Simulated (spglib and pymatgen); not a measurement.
# TePt: a form to analyse

Data:

```
TePt
1.0
    1.98690     1.14714     6.92274
   -1.98690     1.14714     6.92274
    0.00000    -2.29428     6.92274
Te Pt
2 2
Direct
  0.90463   0.90463   0.90463
  0.09537   0.09537   0.09537
  0.63060   0.63060   0.63060
  0.36940   0.36940   0.36940
```

Question: What is the symmetry of this crystal? Give space group, standard cell and sites.

Answer: Trigonal, point group -3m, Pearson symbol hR4; the primitive cell holds 4 atoms. Sites, in one of the equivalent choices of origin:

Space group R-3m, hexagonal axes (No. 166); a = 3.974 Å, b = 3.974 Å, c = 20.768 Å, α = 90.00°, β = 90.00°, γ = 120.00°

```json
[
 {"atom": "Te", "site": "6c", "symmetry": "3m", "x": "0.0000", "y": "0.0000", "z": "0.0954"},
 {"atom": "Pt", "site": "6c", "symmetry": "3m", "x": "0.0000", "y": "0.0000", "z": "0.3694"}
]
```

The structure is the DFT-relaxed one (GGA, GGA+U or r2SCAN) of Materials Project entry mp-11693. By spglib and pymatgen, symprec 0.01 Å.
